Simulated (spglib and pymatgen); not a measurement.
# TbSnAu: one structure

The cell below is in an arbitrary setting: basis, origin, orientation and order of atoms are not standard.

```
TbSnAu
1.0
    7.01446    -4.04980     0.00000
    2.33815     4.04980     0.00000
    7.01446    -4.04980     7.48362
Au Sn Tb
4 4 4
Direct
  0.20548   0.13953   0.40492
  0.03882   0.13953   0.90492
  0.70548   0.63953   0.40492
  0.53882   0.63953   0.90492
  0.30942   0.63953   0.80098
  0.80942   0.13953   0.80098
  0.64276   0.13953   0.30098
  0.14276   0.63953   0.30098
  0.70170   0.13953   0.57537
  0.20170   0.13953   0.07537
  0.20170   0.63953   0.57537
  0.70170   0.63953   0.07537
```

Determine the space group and list the independent atoms.

Hexagonal, point group 6mm, Pearson symbol hP6; the primitive cell holds 6 atoms. Sites, in one of the equivalent choices of origin:

Space group P6₃mc (No. 186); a = 4.676 Å, b = 4.676 Å, c = 7.484 Å, α = 90.00°, β = 90.00°, γ = 120.00°

```
atom  site  symmetry       x       y       z
----  ----  --------  ------  ------  ------
Tb      2a       3m.  0.0000  0.0000  0.2431
Sn      2b       3m.  0.3333  0.6667  0.4687
Au      2b       3m.  0.3333  0.6667  0.0726
```

Structure: Materials Project mp-31413, relaxed with DFT. By spglib and pymatgen, symprec 0.01 Å.
